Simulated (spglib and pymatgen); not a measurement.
# SrTb₂O₄: one structure

```yaml
crystal:
  lattice:
    - [10.08805, 0.00000, 0.00000]
    - [0.00000, 3.43159, 0.00000]
    - [0.00000, 0.00000, 11.96403]
  atoms:
    - { symbol: Sr, position: [0.75170, 0.75000, 0.35039] }
    - { symbol: Sr, position: [0.24830, 0.25000, 0.64961] }
    - { symbol: Sr, position: [0.74830, 0.25000, 0.85039] }
    - { symbol: Sr, position: [0.25170, 0.75000, 0.14961] }
    - { symbol: Tb, position: [0.07623, 0.25000, 0.38860] }
    - { symbol: Tb, position: [0.92377, 0.75000, 0.61140] }
    - { symbol: Tb, position: [0.42377, 0.75000, 0.88860] }
    - { symbol: Tb, position: [0.57623, 0.25000, 0.11140] }
    - { symbol: Tb, position: [0.42091, 0.75000, 0.38839] }
    - { symbol: Tb, position: [0.57909, 0.25000, 0.61161] }
    - { symbol: Tb, position: [0.07909, 0.25000, 0.88839] }
    - { symbol: Tb, position: [0.92091, 0.75000, 0.11161] }
    - { symbol: O, position: [0.07363, 0.25000, 0.07803] }
    - { symbol: O, position: [0.92637, 0.75000, 0.92197] }
    - { symbol: O, position: [0.42637, 0.75000, 0.57803] }
    - { symbol: O, position: [0.57363, 0.25000, 0.42197] }
    - { symbol: O, position: [0.98602, 0.25000, 0.71665] }
    - { symbol: O, position: [0.01398, 0.75000, 0.28335] }
    - { symbol: O, position: [0.51398, 0.75000, 0.21665] }
    - { symbol: O, position: [0.48602, 0.25000, 0.78335] }
    - { symbol: O, position: [0.37266, 0.25000, 0.01938] }
    - { symbol: O, position: [0.62734, 0.75000, 0.98062] }
    - { symbol: O, position: [0.12734, 0.75000, 0.51938] }
    - { symbol: O, position: [0.87266, 0.25000, 0.48062] }
    - { symbol: O, position: [0.21237, 0.75000, 0.82309] }
    - { symbol: O, position: [0.78763, 0.25000, 0.17691] }
    - { symbol: O, position: [0.28763, 0.25000, 0.32309] }
    - { symbol: O, position: [0.71237, 0.75000, 0.67691] }
```

Convert this structure to an XYZ file.


```xyz
28
Lattice="10.0880 0.0000 0.0000 0.0000 3.4316 0.0000 0.0000 0.0000 11.9640" Properties=species:S:1:pos:R:3 pbc="T T T"
Sr     7.5832     2.5737     4.1921
Sr     2.5049     0.8579     7.7720
Sr     7.5489     0.8579    10.1741
Sr     2.5392     2.5737     1.7899
Tb     0.7690     0.8579     4.6492
Tb     9.3190     2.5737     7.3148
Tb     4.2750     2.5737    10.6312
Tb     5.8130     0.8579     1.3328
Tb     4.2462     2.5737     4.6467
Tb     5.8419     0.8579     7.3173
Tb     0.7979     0.8579    10.6287
Tb     9.2902     2.5737     1.3353
O      0.7428     0.8579     0.9336
O      9.3453     2.5737    11.0305
O      4.3012     2.5737     6.9156
O      5.7868     0.8579     5.0485
O      9.9470     0.8579     8.5740
O      0.1410     2.5737     3.3900
O      5.1851     2.5737     2.5920
O      4.9030     0.8579     9.3720
O      3.7594     0.8579     0.2319
O      6.3286     2.5737    11.7322
O      1.2846     2.5737     6.2139
O      8.8034     0.8579     5.7502
O      2.1424     2.5737     9.8475
O      7.9457     0.8579     2.1166
O      2.9016     0.8579     3.8655
O      7.1864     2.5737     8.0986
```

The structure is the DFT-relaxed one (GGA, GGA+U or r2SCAN) of Materials Project entry mp-18042. Analysis: spglib and pymatgen, 0.01 Å.
